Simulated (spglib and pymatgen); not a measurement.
An unreduced description of a crystal follows.

```
GaPt
1.0
    4.92187     0.00000     0.00000
    0.00000    -4.92187     0.00000
    4.92187     0.00000    -4.92187
Ga Pt
4 4
Direct
  0.83381   0.63969   0.36254
  0.64785   0.82565   0.86254
  0.96189   0.13969   0.04850
  0.14785   0.32565   0.54850
  0.64785   0.13210   0.55609
  0.34899   0.83324   0.35495
  0.44671   0.33324   0.05609
  0.14785   0.63210   0.85495
```

Q: Determine the space group and list the independent atoms.

A: Cubic, point group 23, Pearson symbol cP8; the primitive cell holds 8 atoms. Sites, in one of the equivalent choices of origin:

Space group P2₁3 (No. 198); a = 4.9219 Å, b = 4.9219 Å, c = 4.9219 Å, α = 90.00°, β = 90.00°, γ = 90.00°

```json
[
 {"atom": "Ga", "site": "4a", "symmetry": ".3.", "x": "0.0930", "y": "0.0930", "z": "0.0930"},
 {"atom": "Pt", "site": "4a", "symmetry": ".3.", "x": "0.3994", "y": "0.3994", "z": "0.3994"}
]
```

The structure is the DFT-relaxed one (GGA, GGA+U or r2SCAN) of Materials Project entry mp-1025551. (spglib and pymatgen; tolerance 0.01 Å.)
